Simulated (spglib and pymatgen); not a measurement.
## CeCoGe$_{2}$ structure problem

Space group Cmcm (No. 63); a = 4.1680 Å, b = 16.6080 Å, c = 4.1564 Å, α = 90.00°, β = 90.00°, γ = 90.00°

| atom | site | symmetry | x | y | z |
|---|---|---|---|---|---|
| Ce | 4c | m2m | 0.0000 | 0.1115 | 0.7500 |
| Co | 4c | m2m | 0.0000 | 0.6805 | 0.2500 |
| Ge | 4c | m2m | 0.0000 | 0.5436 | 0.2500 |
| Ge | 4c | m2m | 0.0000 | 0.2498 | 0.2500 |

Q: List the spots of the zero-order Laue zone for the beam along [111].

A: one of each Friedel pair, out to 0.92 1/Å (kinematic intensities, thin crystal, no double diffraction; above 0.5 % of the strongest):

```json
[
 {"hkl": "2 -2 0", "g (1/Å)": "0.495", "d (Å)": "2.021", "I (%)": "1.6"},
 {"hkl": "0 2 -2", "g (1/Å)": "0.496", "d (Å)": "2.016", "I (%)": "1.6"},
 {"hkl": "1 -3 2", "g (1/Å)": "0.567", "d (Å)": "1.763", "I (%)": "3.1"},
 {"hkl": "2 0 -2", "g (1/Å)": "0.680", "d (Å)": "1.472", "I (%)": "100"},
 {"hkl": "2 -4 2", "g (1/Å)": "0.721", "d (Å)": "1.387", "I (%)": "0.6"},
 {"hkl": "3 -3 0", "g (1/Å)": "0.742", "d (Å)": "1.348", "I (%)": "1.7"},
 {"hkl": "3 -5 2", "g (1/Å)": "0.917", "d (Å)": "1.091", "I (%)": "15"}
]
```

Coordinates from mp-1079178 of the Materials Project (computed, not measured). (spglib and pymatgen; tolerance 0.01 Å.)
